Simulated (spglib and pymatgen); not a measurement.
Space group Fm-3m (No. 225); a = 5.634 Å, b = 5.634 Å, c = 5.634 Å, α = 90.00°, β = 90.00°, γ = 90.00°

| atom | site | symmetry | x | y | z |
|---|---|---|---|---|---|
| Ho | 4a | m-3m | 0.0000 | 0.0000 | 0.0000 |
| P | 4b | m-3m | 0.5000 | 0.5000 | 0.5000 |

The cell is strained by +2 % along [110]; perpendicular directions and fractional coordinates are kept.

Question: Which space group has the crystal after this change?

Answer: Orthorhombic, point group mmm (order 8, from 48), Pearson symbol oI4. Geometry alone; nothing is said of energy. Sites in one of the equivalent settings:

Space group Immm (No. 71); a = 3.9836 Å, b = 4.0633 Å, c = 5.6337 Å, α = β = γ = 90.00°

| atom | site | symmetry | x | y | z |
|---|---|---|---|---|---|
| Ho | 2a | mmm | 0.0000 | 0.0000 | 0.0000 |
| P | 2c | mmm | 0.0000 | 0.0000 | 0.5000 |

Structure: Materials Project mp-744, relaxed with DFT. Analysis: spglib and pymatgen, 0.01 Å.
